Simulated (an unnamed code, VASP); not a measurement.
# Cross-check of SrMn2As2 between VASP and the unnamed code

Aim: how closely do two programs agree when they are given the same cell, functional and k mesh? The cell is a member of a volume series, scaled by 0.94 from a relaxed one, so a pressure remains.

Method: plane waves, with VASP 6.6.1 beside it; single point at r2SCAN, in the unnamed code.

In doubt: warnings of the run leave room for a lower electronic state, so energies may not be the lowest and differences between runs may mislead.

### Step 1. The starting structure

It takes space group P-3m1 (No. 164, trigonal). Conventional cell: a = 4.254 Å, b = 4.254 Å, c = 7.207 Å, α = 90.00°, β = 90.00°, γ = 120.00°. Sr has 6 As at 3.12 Å nearest. Nearest to Mn lie 4 As at 2.57 to 2.60 Å. Nearest to As lie 4 Mn at 2.57 to 2.60 Å and 3 Sr at 3.12 Å. Farther neighbours are not listed.

Coordinates:

```xyz
5
Lattice="4.2537 0.0000 0.0000 -2.1269 3.6838 0.0000 0.0000 0.0000 7.2075" Properties=species:S:1:pos:R:3 pbc="T T T"
Sr    0.0000    0.0000    0.0000
Mn    2.1269    1.2279    2.6843
Mn    0.0000    2.4559    4.5232
As    2.1269    1.2279    5.2831
As    0.0000    2.4559    1.9244
```

### Step 2. VASP: single point, r2SCAN, volume scaled by 0.94

With cell and atoms fixed, the geometry can't cause a difference; cores, projectors, grids and the points listed under the comparison can.

Lines of VASP's logs that name or quote its potential files are left out.

The input, INCAR:

```
SYSTEM = SrMn2As2
PREC = Accurate
ENCUT = 400
EDIFF = 1E-06
NELM = 100
ISMEAR = 1
SIGMA = 0.2
LREAL = .FALSE.
ALGO = Normal
METAGGA = R2SCAN
LASPH = .TRUE.
NBANDS = 31
ISPIN = 2
MAGMOM = 0.05 4.378 4.378 0.024 0.024
LMAXMIX = 4
LORBIT = 11
LWAVE = .FALSE.
LCHARG = .FALSE.
KPAR = 4
ISIF = 2
```

The input, POSCAR:

```
SrMn2As2
1.0
    4.2537251690      0.0000000000      0.0000000000
   -2.1268625845      3.6838340571      0.0000000000
    0.0000000000      0.0000000000      7.2074780918
Sr Mn As
1 2 2
Direct
    0.0000000000      0.0000000000      0.0000000000
    0.6666666700      0.3333333300      0.3724332354
    0.3333333300      0.6666666700      0.6275667646
    0.6666666700      0.3333333300      0.7329995248
    0.3333333300      0.6666666700      0.2670004752
```

The input, KPOINTS:

```
Automatic mesh
0
Gamma
7 7 4
0 0 0
```

PAW data sets: Sr_sv, Mn_pv and As (PBE family, release 64).

Run with:

```bash
mpirun -np 4 vasp_std
```

Numbers of over 12 decimals in the logs are rounded to 6 here.

Output:

```text
[banner, memory and clock lines left out]
running    4 mpi-ranks, on    1 nodes
 distrk:  each k-point on    1 cores,    4 groups
 distr:  one band on    1 cores,    1 groups

 POSCAR found type information on POSCAR SrMnAs
 POSCAR found :  3 types and       5 ions
|                                                                             |
|               ----> ADVICE to this user running VASP <----                  |
|                                                                             |
|     You enforced a specific xc type in the INCAR file but a different       |
|     [... a line on the potential file left out ...]
|     I HOPE YOU KNOW WHAT YOU ARE DOING!                                     |
|                                                                             |

 LDA part: xc-table for (None), standard interpolation
 POSCAR, INCAR and KPOINTS ok, starting setup
 FFT: planning ... GRIDC
 FFT: planning ... GRID_SOFT
 FFT: planning ... GRID
 WAVECAR not read
 entering main loop
       N       E                     dE             d eps       ncg     rms          rms(c)
DAV:   1     0.335645500592E+03    0.33565E+03   -0.22126E+04  3888   0.128E+03
DAV:   2    -0.628073822558E+02   -0.39845E+03   -0.38597E+03  3685   0.377E+02
DAV:   3    -0.892720311376E+02   -0.26465E+02   -0.25982E+02  4397   0.992E+01
DAV:   4    -0.904831769063E+02   -0.12111E+01   -0.12000E+01  6041   0.168E+01
DAV:   5    -0.904989298430E+02   -0.15753E-01   -0.15745E-01  4553   0.175E+00    0.249E+01
DAV:   6    -0.793613842557E+02    0.11138E+02   -0.66785E+01  5020   0.629E+01    0.228E+01
DAV:   7    -0.775491728934E+02    0.18122E+01   -0.17210E+01  4348   0.369E+01    0.124E+01
DAV:   8    -0.780849205779E+02   -0.53575E+00   -0.18174E+00  4215   0.832E+00    0.758E+00
DAV:   9    -0.779328585685E+02    0.15206E+00   -0.13287E+00  4371   0.687E+00    0.410E+00
DAV:  10    -0.781063253678E+02   -0.17347E+00   -0.35805E-01  4010   0.406E+00    0.156E+00
DAV:  11    -0.781113116610E+02   -0.49863E-02   -0.26723E-02  4505   0.834E-01    0.739E-01
DAV:  12    -0.781115734425E+02   -0.26178E-03   -0.36821E-03  4636   0.405E-01    0.271E-01
DAV:  13    -0.781114834267E+02    0.90016E-04   -0.23209E-03  4441   0.307E-01    0.161E-01
DAV:  14    -0.781119141890E+02   -0.43076E-03   -0.33559E-04  4266   0.117E-01    0.764E-02
DAV:  15    -0.781119818865E+02   -0.67698E-04   -0.44166E-05  4874   0.527E-02    0.232E-02
DAV:  16    -0.781119794619E+02    0.24247E-05   -0.88333E-06  3912   0.230E-02    0.843E-03
DAV:  17    -0.781119786188E+02    0.84306E-06   -0.11259E-06  2953   0.810E-03
   1 F= -.78111979E+02 E0= -.78111956E+02  d E =-.680209E-04  mag=     9.7076
```

From OUTCAR (step 2):

```text
ion  position               nearest neighbor table
   1  0.000  0.000  0.000-   4 3.12   5 3.12   4 3.12   5 3.12   4 3.12   5 3.12   2 3.64   3 3.64
                             3 3.64   2 3.64   2 3.64   3 3.64
   2  0.667  0.333  0.372-   5 2.57   5 2.57   5 2.57   4 2.60   3 3.07   3 3.07   3 3.07   1 3.64
                             1 3.64   1 3.64
   3  0.333  0.667  0.628-   4 2.57   4 2.57   4 2.57   5 2.60   2 3.07   2 3.07   2 3.07   1 3.64
                             1 3.64   1 3.64
   4  0.667  0.333  0.733-   3 2.57   3 2.57   3 2.57   2 2.60   1 3.12   1 3.12   1 3.12
   5  0.333  0.667  0.267-   2 2.57   2 2.57   2 2.57   3 2.60   1 3.12   1 3.12   1 3.12

  LATTYP: Found a hexagonal cell.
 ALAT       =     4.2537251690
 C/A-ratio  =     1.6943920459

 Subroutine GETGRP returns: Found 12 space group operations
 (whereof 12 operations were pure point group operations)

The static configuration has the point symmetry D_3d.

 Found     28 irreducible k-points:

   k-points           NKPTS =     28   k-points in BZ     NKDIM =     28   number of bands    NBANDS=     31

   dimension x,y,z NGX =    28 NGY =   28 NGZ =   48
   dimension x,y,z NGXF=    56 NGYF=   56 NGZF=   96

   ENCUT  =  400.0 eV  29.40 Ry    5.42 a.u.   6.94  6.94 11.75*2*pi/ulx,y,z

   NELECT =      46.0000    total number of electrons

 k-points in reciprocal lattice and weights: Automatic mesh
   0.00000000  0.00000000  0.00000000       0.005
   0.14285714 -0.00000000  0.00000000       0.031
   0.28571429 -0.00000000  0.00000000       0.031
   0.42857143 -0.00000000  0.00000000       0.031
   0.14285714  0.14285714  0.00000000       0.031
   0.28571429  0.14285714  0.00000000       0.061
   0.42857143  0.14285714  0.00000000       0.031
   0.28571429  0.28571429  0.00000000       0.031
   0.00000000  0.00000000  0.25000000       0.010
[...]
0.42857143  0.14285714  0.50000000       0.031
   0.28571429  0.28571429  0.50000000       0.031

 average (electrostatic) potential at core
       1 -40.9572       2 -75.8796       3 -75.8796       4 -53.6793       5 -53.6793

 E-fermi :   4.8582

 spin component 1
 k-point     1 :       0.0000    0.0000    0.0000
  band No.  band energies     occupation
    ...
     21       1.1864      1.00000
     22       1.2868      1.00000
     23       1.2869      1.00000
     24       4.1794      1.00001
     25       4.1794      1.00001
     26       5.3015     -0.00374
     27       5.5396     -0.00001
     28       5.5396     -0.00001
     29       6.1789     -0.00000
     30       6.8588     -0.00000
    ...

 k-point     2 :       0.1429   -0.0000    0.0000
  band No.  band energies     occupation
    ...
     22       1.2740      1.00000
     23       1.3701      1.00000
     24       3.2769      1.00000
     25       3.9467      1.00000
     26       4.1441      1.00000
     27       5.0009      0.03553
     28       5.0818     -0.03344
     29       6.8672     -0.00000
     30       7.2540     -0.00000
     31       8.0362     -0.00000

 k-point     3 :       0.2857   -0.0000    0.0000
  band No.  band energies     occupation
    ...
     24       2.1012      1.00000
     25       2.8252      1.00000
     26       3.3649      1.00000
     27       4.0812      1.00000
     28       4.4402      1.00591
     29       6.8550     -0.00000
     30       7.6248     -0.00000
     31       9.0520      0.00000

 k-point     4 :       0.4286   -0.0000    0.0000
  band No.  band energies     occupation
    ...
     24       2.0134      1.00000
     25       2.2251      1.00000
     26       2.8002      1.00000
     27       3.1673      1.00000
     28       4.0966      1.00000
     29       6.5933     -0.00000
     30       8.2002     -0.00000
     31       8.9326      0.00000

 k-point     5 :       0.1429    0.1429    0.0000
  band No.  band energies     occupation
    ...
     24       2.4343      1.00000
     25       3.1301      1.00000
     26       3.3568      1.00000
     27       4.0621      1.00000
     28       4.8453      0.55471
     29       7.2080     -0.00000
     30       7.8705     -0.00000
     31       8.1551     -0.00000

 k-point     6 :       0.2857    0.1429    0.0000
  band No.  band energies     occupation
    ...
     24       1.8679      1.00000
     25       2.2865      1.00000
     26       2.5325      1.00000
     27       3.4316      1.00000
     28       4.2004      1.00002
     29       7.4134     -0.00000
     30       7.9987     -0.00000
     31       9.1837      0.00000

  Total        2.7142922      2.7142922      2.7784180      0.0000000     -0.0000000     -0.0000000
  in kB       38.5047549     38.5047549     39.4144385      0.0000000     -0.0000000     -0.0000000
  external PRESSURE =      38.8079828 kB  Pullay stress =       0.0000000 kB

  energy-cutoff  :      400.00
  volume of cell :      112.94
      direct lattice vectors                 reciprocal lattice vectors
     4.253725169  0.000000000  0.000000000     0.235088061  0.135728155  0.000000000
    -2.126862584  3.683834057  0.000000000     0.000000000  0.271456310  0.000000000
     0.000000000  0.000000000  7.207478092     0.000000000  0.000000000  0.138744785

 POSITION                                       TOTAL-FORCE (eV/Angst)
 -----------------------------------------------------------------------------------
      0.00000      0.00000      0.00000        -0.000000      0.000000      0.000000
      2.12686      1.22794      2.68430        -0.000000     -0.000000     -0.013619
     -0.00000      2.45589      4.52317         0.000000      0.000000      0.013619
      2.12686      1.22794      5.28308        -0.000000      0.000000      0.149799
     -0.00000      2.45589      1.92440         0.000000     -0.000000     -0.149799
 -----------------------------------------------------------------------------------
    total drift:                               -0.000000      0.000000      0.000000

  FREE ENERGIE OF THE ION-ELECTRON SYSTEM (eV)
  ---------------------------------------------------
  free  energy   TOTEN  =       -78.1119786188 eV

  energy  without entropy=      -78.1119105979  energy(sigma->0) =      -78.11195595

 total charge
# of ion       s       p       d       tot
------------------------------------------
    1        2.013   5.869   0.234   8.115
    2        0.300   6.232   4.874  11.406
    3        0.300   6.232   4.874  11.406
    4        1.194   1.713   0.024   2.931
    5        1.194   1.713   0.024   2.931
--------------------------------------------------
tot          5.000  21.758  10.030  36.789

 magnetization (x)
# of ion       s       p       d       tot
------------------------------------------
    1        0.003   0.007   0.048   0.059
    2        0.048   0.065   4.202   4.316
    3        0.048   0.065   4.202   4.316
    4        0.008  -0.003   0.013   0.018
    5        0.008  -0.003   0.013   0.018
--------------------------------------------------
tot          0.115   0.132   8.479   8.726

[... 6 further parts left out ...]
```

Experiment finds antiferromagnetic order in this phase (below 118 K, arxiv:1605.02004), so this ferromagnetic run describes another state. The scan keeps the cell's shape and the fractional positions fixed.

(Continued in part 2 of 3.)

[Lines on the potential files, build, host, timing and source positions are cut from VASP's logs without a mark.]

[Logs are printed without paths, hosts, clocks, repeated set-up lines and the standing remarks that a program may print on its own settings, such as how far it seeks lower states.]

[Hosts, paths, dates, database ids (printed as entryN), source tags and the programs' standing remarks are cut or masked in the printed files.]
